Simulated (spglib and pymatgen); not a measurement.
```
CELL_PARAMETERS angstrom
      4.88954     0.00000     0.00000
      2.42938     4.26149     0.00000
      2.37571     1.40711     9.23488
ATOMIC_POSITIONS crystal
  Cu 0.00000 0.00000 0.00000
  Cu 0.50000 0.50000 0.50000
  Pt 0.21964 0.27419 0.24991
  Pt 0.78036 0.72581 0.75009
  F  0.80724 0.09282 0.62868
  F  0.19276 0.90718 0.37132
  F  0.15200 0.44962 0.62387
  F  0.84800 0.55038 0.37613
  F  0.25643 0.64658 0.12584
  F  0.74357 0.35342 0.87416
  F  0.94564 0.30056 0.12478
  F  0.05436 0.69944 0.87522
  F  0.58638 0.00165 0.12780
  F  0.41362 0.99835 0.87220
  F  0.50304 0.24001 0.37352
  F  0.49696 0.75999 0.62648
```

Give the reciprocal lattice vectors (with 2π) and the volume of the Brillouin zone.

rows in 1/Å:
```
 1.2850  -0.7326  -0.2190
 0.0000   1.4744  -0.2247
 0.0000   0.0000   0.6804
```

Zone volume 1.289 Å⁻³.

How many irreducible k-points remain of a Γ-centred 10×10×5 mesh, with time reversal?

252 of 500.

Structure: Materials Project mp-28488, relaxed with DFT. Analysis: spglib and pymatgen, 0.01 Å.
